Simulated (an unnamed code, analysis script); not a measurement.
Entries from a set of simulations; values are calculated unless marked as measured.

Collinear and non-collinear states of SrMn2As2. The structure is trigonal, space group P-3m1 (No. 164). Conventional cell: a = 4.076 Å, b = 4.076 Å, c = 7.351 Å, α = 90.00°, β = 90.00°, γ = 120.00°. Sr has 6 As at 3.14 Å nearest. Mn has 4 As at 2.43 to 2.48 Å nearest. As has 4 Mn at 2.43 to 2.48 Å and 3 Sr at 3.14 Å nearest. Farther neighbours are not listed. The calculation used PBEsol, PAW set soft_1 (files made for PBE); spinors, patterns of moment directions started one by one (and 2 further levels or steps) in the unnamed code and analysis script 1, with cutoff 420 eV, 11×11×3 k-mesh, Fermi-Dirac occupations, smearing width 0.05 eV, patterns started 6 in one of its runs. The lowest state found is antiferromagnetic, the mean cosine between nearest magnetic neighbours there is -1.0 and the net moment of the lowest state is 0 μB a cell. The mean moment in the lowest state is 3.28 μB. The lowest state found is antiferromagnetic, reached from the start «collinear ++--», 231 meV a magnetic atom under the next one (antiferromagnetic). 3 of the 5 converged starts end within 0.1 meV of the lowest. Without spin–orbit coupling only the angles between moments count. Only the listed patterns were tried. In doubt: the program's search for lower states was switched off, so a lower magnetic state than those reached may exist.

```xyz
10
Lattice="4.0763 0.0000 0.0000 -2.0382 3.5302 0.0000 0.0000 0.0000 14.7029" Properties=species:S:1:pos:R:3 pbc="T T T"
Sr    0.0000    0.0000    0.0000
Sr    0.0000    0.0000    7.3515
Mn    2.0382    1.1767    2.8500
Mn    2.0382    1.1767   10.2015
Mn    0.0000    2.3535    4.5014
Mn    0.0000    2.3535   11.8529
As    2.0382    1.1767    5.2780
As    2.0382    1.1767   12.6295
As    0.0000    2.3535    2.0734
As    0.0000    2.3535    9.4249
```

Measured cost of this study's runs, whether or not they are used above (unnamed code, SrMn2As2, 10 atoms, cutoff 420 eV), on shared hosts:

| run | level | k-mesh | hardware | runs | wall time |
| --- | --- | --- | --- | --- | --- |
| SCF | PBEsol, spin-polarised | 6×6×2 | 2 threads of Arm Neoverse V2 | 1 | 20 s |
| SCF, from a saved state | PBEsol, spin-polarised | 11×11×3 | 4 threads of Arm Neoverse V2 | 1 | 18 s |
| SCF | PBEsol, noncollinear | 11×11×3 | 2 threads of Arm Neoverse V2 | 5 | 4.1 to 33 min each |

Each time is that of one step. Some steps read the files of earlier runs, which need not all be listed here.

[Logs and program files are shortened in this print: banners, set-up blocks, solver, clock and traceback lines can be left out without a mark of their own.]

[Logs are printed without paths, hosts, clocks, repeated set-up lines and the standing remarks that a program may print on its own settings, such as how far it seeks lower states.]

[Hosts, paths, dates, database ids (printed as entryN), source tags and the programs' standing remarks are cut or masked in the printed files.]
